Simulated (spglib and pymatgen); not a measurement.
Total pair distribution g(r) of the ideal crystal, all pairs weighted alike, broadened by a Gaussian of σ = 0.08 Å:

```
r (Å) | g(r)
      0.7 |  0.00
      0.8 | ## 0.15
      0.9 | ################## 1.17
      1.0 | ############################## 1.92
      1.1 | ########### 0.67
      1.2 | # 0.05
      1.3 |  0.01
      1.4 | ## 0.11
      1.5 | ######### 0.60
      1.6 | ########### 0.69
      1.7 | ### 0.18
      1.8 | ###### 0.36
      1.9 | ########################## 1.64
      2.0 | ########################## 1.66
      2.1 | ###### 0.37
      2.2 | ## 0.16
      2.3 | ########## 0.61
      2.4 | ############# 0.83
      2.5 | ################## 1.18
      2.6 | ################### 1.24
      2.7 | ############ 0.76
      2.8 | ############# 0.84
      2.9 | ############### 0.98
      3.0 | #################### 1.27
      3.1 | ########################## 1.66
      3.2 | #################### 1.30
      3.3 | ################ 1.03
      3.4 | ######################## 1.54
      3.5 | ##################### 1.34
      3.6 | ################ 1.02
      3.7 | ################# 1.10
      3.8 | ################### 1.19
      3.9 | ##################### 1.35
      4.0 | ################## 1.17
      4.1 | ############ 0.75
      4.2 | ######## 0.49
      4.3 | ####### 0.43
      4.4 | ########### 0.71
      4.5 | ########## 0.65
      4.6 | ######### 0.60
      4.7 | ######### 0.60
      4.8 | ############ 0.79
      4.9 | ################### 1.22
      5.0 | ##################### 1.35
      5.1 | ################## 1.14
      5.2 | ################### 1.21
      5.3 | #################### 1.28
      5.4 | ############### 0.95
      5.5 | ############## 0.90
      5.6 | ################### 1.20
      5.7 | ###################### 1.41
      5.8 | ##################### 1.36
      5.9 | ################# 1.06
      6.0 | ########### 0.71
```

Q: To which candidate does the pair distribution belong?
A. CuWO3F2, P2₁/m (No. 11), a = 3.7848 Å, b = 9.8115 Å, c = 5.2848 Å, α = γ = 90.00°, β = 105.73°
B. CuH4(OF)2, C2/m (No. 12), a = 6.8166 Å, b = 7.3377 Å, c = 3.3775 Å, α = γ = 90.00°, β = 110.86°
C. CuH4(OF)2, C2/m (No. 12), a = 7.4165 Å, b = 7.3498 Å, c = 3.3380 Å, α = γ = 90.00°, β = 110.66°
D. CuHOF, P2₁/c (No. 14), a = 5.0410 Å, b = 6.3473 Å, c = 5.2829 Å, α = γ = 90.00°, β = 113.56°

A: D, CuHOF, P2₁/c (No. 14), a = 5.0410 Å, b = 6.3473 Å, c = 5.2829 Å, α = γ = 90.00°, β = 113.56°

Other candidates: CuH4(OF)2, DFT-relaxed, Materials Project mp-632759; CuH4(OF)2, DFT-relaxed, Materials Project mp-23795; CuWO3F2, DFT-relaxed, Materials Project mp-555219.

The structure is the DFT-relaxed one (GGA, GGA+U or r2SCAN) of Materials Project entry mp-24242. (spglib and pymatgen; tolerance 0.01 Å.)
